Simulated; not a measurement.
Species: SiF (charge +1, singlet). 
Geometry from a B3LYP-D3(BJ)/def2-TZVP optimisation:
```
Si
F 1 1.5423
```
Charge +1, spin multiplicity 1.

Basis-set convergence of Hartree-Fock and MP2 correlation energies (hartree) with the program. Valence correlation only, unless marked. Spin-orbit coupling is left out. No relativistic terms.

| basis | functions | E(HF) | E(corr, MP2) |
|---|---|---|---|
| aug-cc-pV(D+d)Z | 55 | -388.12076 | -0.26524 |
| aug-cc-pV(T+d)Z | 101 | -388.16284 | -0.32845 |
| aug-cc-pV(Q+d)Z | 169 | -388.17355 | -0.35264 |

Extrapolating the two largest sets (X = 3 and 4) as X^-3: E(corr) = (64·(-0.35264) - 27·(-0.32845))/37 = -0.3703 Eh, an estimate of the basis-set limit. The largest set recovers 95.2 % of it, the smallest 71.6 %.
